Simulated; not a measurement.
**MnSi2 in Fm-3m**

Space group Fm-3m (No. 225); a = b = c = 5.525 Å, α = β = γ = 90.00°

```tsv
atom	site	symmetry	x	y	z
Mn	4a	m-3m	0.0000	0.0000	0.0000
Si	8c	-43m	0.2500	0.2500	0.2500
```

Q: Decompose the zone-centre vibrations into irreducible representations and say which are IR or Raman active.

A: Point group m-3m, 3 atoms in the primitive cell, 9 modes. Γ = T2g + 2T1u. Acoustic: T1u. IR active: T1u. Raman active: T2g. Silent: none. (Labels as in phonopy's character tables, standard setting.)

Q: Can this crystal be polar, piezoelectric or chiral, and how many independent tensor components has it?

A: 
| Quantity | Value |
|---|---|
| Point group | m-3m |
| Centre of inversion | yes |
| Chiral (Sohncke) group | no |
| Spontaneous polarisation | forbidden |
| Dielectric tensor | 1 independent; non-zero ε11, ε22, ε33 |
| Piezoelectric tensor | all zero |
| Elastic tensor | 3 independent; non-zero C11, C12, C13, C22, C23, C33, C44, C55, C66 |

(Cartesian frame: a along x, b in the xy plane; Voigt indices.)

Relaxed structure: r2SCAN, magnetic, in a state not proven the lowest, no dispersion term. These elements were put into this structure type; it need not be a real phase. By spglib and pymatgen, symprec 0.01 Å.
